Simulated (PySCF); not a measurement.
Gas-phase reaction: AlF2 + 2 C3H8 = AlCH3 + 3 CH3 + CH3CHF2

Computed with PySCF and rigid-rotor harmonic-oscillator thermochemistry at 1 bar. † marks an energy on the PBE0/def2-TZVP geometry and frequencies; other levels use their own. CCSD(T) freezes the core. 6-31G* has spherical d functions here. Open shells (unrestricted): AlF2 (multiplicity 2), CH3 (multiplicity 2); the rest are closed-shell singlets. B3LYP is the form with VWN-RPA correlation. AlCH3: computed as isolated molecules; such fragments, hydroxides, amides, oligomers or adducts are transient or little studied in the gas. CCSD(T) isn't extrapolated to the basis-set limit.

HF/6-31G* gives ΔH°(298 K) = 774 kJ.

What do B3LYP/6-31G*, B3LYP/def2-TZVP†, CCSD(T)/def2-TZVPP† give?

B3LYP/6-31G*: 915 kJ; B3LYP/def2-TZVP†: 902 kJ; CCSD(T)/def2-TZVPP†: 935 kJ. For scale, ΔH°(298 K) is 774 kJ at this level, 934 kJ at ωB97M-V/def2-TZVP†, and runs from 769 to 1334 kJ over the 20 levels computed († marks an energy on the PBE0/def2-TZVP geometry).
